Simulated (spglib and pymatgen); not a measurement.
**Pr(CuGe)₂: one structure**

```
CELL_PARAMETERS angstrom
     -2.08143     2.08143     5.08315
      2.08143    -2.08143     5.08315
      2.08143     2.08143    -5.08315
ATOMIC_POSITIONS crystal
  Pr 0.00000 0.00000 0.00000
  Cu 0.25000 0.75000 0.50000
  Cu 0.75000 0.25000 0.50000
  Ge 0.62448 0.62448 0.00000
  Ge 0.37552 0.37552 0.00000
```

**Question.** Convert this structure to an XYZ file.

**Answer.** 
```xyz
5
Lattice="-2.0814 2.0814 5.0831 2.0814 -2.0814 5.0831 2.0814 2.0814 -5.0831" Properties=species:S:1:pos:R:3 pbc="T T T"
Pr     0.0000     0.0000     0.0000
Cu     2.0814     0.0000     2.5416
Cu     0.0000     2.0814     2.5416
Ge     0.0000     0.0000     6.3486
Ge     0.0000     0.0000     3.8176
```

Coordinates from mp-4924 of the Materials Project (computed, not measured). Worked out with spglib and pymatgen to 0.01 Å.
